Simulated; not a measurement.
Input (LC-wPBE/def2-TZVPD):

Input for the program:
```yaml
crystal:
  periodic: [false, false, false]
  atoms:
    - {symbol: Be, position_ang: [-0.00000000, -0.00000000, -0.91584085]}
    - {symbol: F, position_ang: [0.00000000, 0.00000000, 0.40704038]}
basis:
  gaussian:
    orbitals: def2-TZVPD
hamiltonian:
  xc: {name: LC-wPBE}
total_charge: 1
output: {forces: true}
```

End of the output:

```
integrals: 0.01 GiB planned
354 factors; their error is unknown
integrals: 0.04 GiB planned
152 factors; integrals over basis functions are off by at most 3.9e-5 eV
mean field: 0.11 GiB planned
mean field evaluation 1: about -3093.2575 eV, gradient 1.1e2 eV
mean field evaluation 2: about -3051.5854 eV, gradient 1.9e2 eV
mean field evaluation 4: about -3108.5730 eV, gradient 1.9e0 eV
mean field evaluation 8: about -3108.5899 eV, gradient 3.2e-2 eV
mean field evaluation 16: about -3108.5865 eV, gradient 4.7e-5 eV
mean field -3108.58649379 eV, -114.2384465711 hartree, gradient 4.7e-5 eV, S^2 0.000000; 0 other end points of the search recorded, 0 dependent functions left out
the calculation of the forces begins
reference -3108.58649389 eV, -114.2384465750 hartree; 6, 6 occupied and 56, 56 virtual orbitals, 354 factors
Total energy: -3108.58649389 eV, -114.2384465750 hartree
Atom 0 at    -0.000000    -0.000000    -0.915841 Å, force    -0.000000    -0.000000     0.057306 eV/Å
Atom 1 at     0.000000     0.000000     0.407040 Å, force     0.000000     0.000000    -0.057306 eV/Å
Dipole moment:    -0.000000    -0.000000    -1.607406 e Å
```
